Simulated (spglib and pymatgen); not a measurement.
## Zr10(GaSb)3 in P-62m

Space group P-62m (No. 189); a = b = 8.3168 Å, c = 5.7175 Å, α = β = 90.00°, γ = 120.00°

```
atom  site  symmetry       x       y       z
----  ----  --------  ------  ------  ------
Zr      4h       3..  0.3333  0.6667  0.2577
Zr      3g       m2m  0.7476  0.7476  0.5000
Zr      3f       m2m  0.2466  0.2466  0.0000
Ga      3g       m2m  0.3869  0.3869  0.5000
Sb      3f       m2m  0.0000  0.3947  0.0000
```

**Question.** How many optical modes are there at Γ, of which symmetry, and which show in IR and Raman spectra?

**Answer.** Point group -6m2, 16 atoms in the primitive cell, 48 modes. Γ = 5A1' + 5A2' + 10E' + A1'' + 5A2'' + 6E''. Acoustic: E' + A2''. IR active: 9E' + 4A2''. Raman active: 5A1' + 9E' + 6E''. Silent: 5A2' + A1''. (Labels as in phonopy's character tables, standard setting.)

Coordinates from mp-1215715 of the Materials Project (computed, not measured). (spglib and pymatgen; tolerance 0.01 Å.)
